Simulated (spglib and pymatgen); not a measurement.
```cif
data_In8Sc4
_chemical_formula_sum 'Sc4 In8'
_space_group_name_H-M_alt 'Cmmm'
_space_group_IT_number 65
_space_group_name_Hall '-C 2 2'
_cell_length_a 4.46820
_cell_length_b 13.65718
_cell_length_c 4.45889
_cell_angle_alpha 90.000
_cell_angle_beta 90.000
_cell_angle_gamma 90.000
loop_
_space_group_symop_operation_xyz
  'x, y, z'
  '-x, -y, -z'
  '-x, -y, z'
  'x, y, -z'
  'x, -y, -z'
  '-x, y, z'
  '-x, y, -z'
  'x, -y, z'
  'x+1/2, y+1/2, z'
  '-x+1/2, -y+1/2, -z'
  '-x+1/2, -y+1/2, z'
  'x+1/2, y+1/2, -z'
  'x+1/2, -y+1/2, -z'
  '-x+1/2, y+1/2, z'
  '-x+1/2, y+1/2, -z'
  'x+1/2, -y+1/2, z'
loop_
_atom_site_label
_atom_site_type_symbol
_atom_site_symmetry_multiplicity
_atom_site_Wyckoff_symbol
_atom_site_fract_x
_atom_site_fract_y
_atom_site_fract_z
_atom_site_occupancy
Sc1 Sc 4 j 0.50000 0.34357 0.50000 1
In1 In 4 i 0.00000 0.32392 0.00000 1
In2 In 2 c 0.00000 0.50000 0.50000 1
In3 In 2 a 0.00000 0.00000 0.00000 1
```

**Question.** Do the factor-group analysis of the Γ-point phonons.

**Answer.** Point group mmm, 6 atoms in the primitive cell, 18 modes. Γ = 2Ag + 2B1g + 2B3g + 4B1u + 4B2u + 4B3u. Acoustic: B1u + B2u + B3u. IR active: 3B1u + 3B2u + 3B3u. Raman active: 2Ag + 2B1g + 2B3g. Silent: none. (Labels as in phonopy's character tables, standard setting.)

**Question.** State what symmetry allows for the dielectric, piezoelectric and elastic tensors.

**Answer.** 
- Point group: mmm
- Centre of inversion: yes
- Chiral (Sohncke) group: no
- Spontaneous polarisation: forbidden
- Dielectric tensor: 3 independent; non-zero ε11, ε22, ε33
- Piezoelectric tensor: all zero
- Elastic tensor: 9 independent; non-zero C11, C12, C13, C22, C23, C33, C44, C55, C66

(Cartesian frame: a along x, b in the xy plane; Voigt indices.)

The structure is the DFT-relaxed one (GGA, GGA+U or r2SCAN) of Materials Project entry mp-1206268. By spglib and pymatgen, symprec 0.01 Å.
